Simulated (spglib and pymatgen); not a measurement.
Simulated powder pattern, Cu Kα1, λ = 1.54056 Å (kinematic, ideal powder, no thermal factors, no anomalous dispersion; the 14 strongest lines at most, above 1 %, up to 2θ = 90°):

```json
[
 {"2θ (°)": "25.63", "I/Imax (%)": "41"},
 {"2θ (°)": "26.35", "I/Imax (%)": "29"},
 {"2θ (°)": "29.37", "I/Imax (%)": "100"},
 {"2θ (°)": "42.86", "I/Imax (%)": "5.7"},
 {"2θ (°)": "46.50", "I/Imax (%)": "60"},
 {"2θ (°)": "47.57", "I/Imax (%)": "73"},
 {"2θ (°)": "53.85", "I/Imax (%)": "37"},
 {"2θ (°)": "55.96", "I/Imax (%)": "19"},
 {"2θ (°)": "68.72", "I/Imax (%)": "17"},
 {"2θ (°)": "72.87", "I/Imax (%)": "13"},
 {"2θ (°)": "73.68", "I/Imax (%)": "7.2"},
 {"2θ (°)": "75.63", "I/Imax (%)": "17"},
 {"2θ (°)": "86.27", "I/Imax (%)": "6.3"},
 {"2θ (°)": "87.06", "I/Imax (%)": "16"}
]
```

**Question.** To which candidate does the pattern belong?
(A) Y2Se3, Fddd, origin choice 1 (No. 70), a = 8.2262 Å, b = 11.5296 Å, c = 24.5293 Å, α = β = γ = 90.00°
(B) Sn3F8, P2₁/c (No. 14), a = 5.1479 Å, b = 5.3140 Å, c = 13.4394 Å, α = γ = 90.00°, β = 112.37°
(C) Y2S3, Pnma (No. 62), a = 10.6320 Å, b = 3.8693 Å, c = 10.5063 Å, α = β = γ = 90.00°
(D) YF3, P-3c1 (No. 165), a = b = 6.7593 Å, c = 6.9443 Å, α = β = 90.00°, γ = 120.00°

**Answer.** D, YF3, P-3c1 (No. 165), a = b = 6.7593 Å, c = 6.9443 Å, α = β = 90.00°, γ = 120.00°

Other candidates: Sn3F8, DFT-relaxed, Materials Project mp-1443; Y2S3, DFT-relaxed, Materials Project mp-1188645; Y2Se3, DFT-relaxed, Materials Project mp-1105821.

Structure: Materials Project mp-1191736, relaxed with DFT. (spglib and pymatgen; tolerance 0.01 Å.)
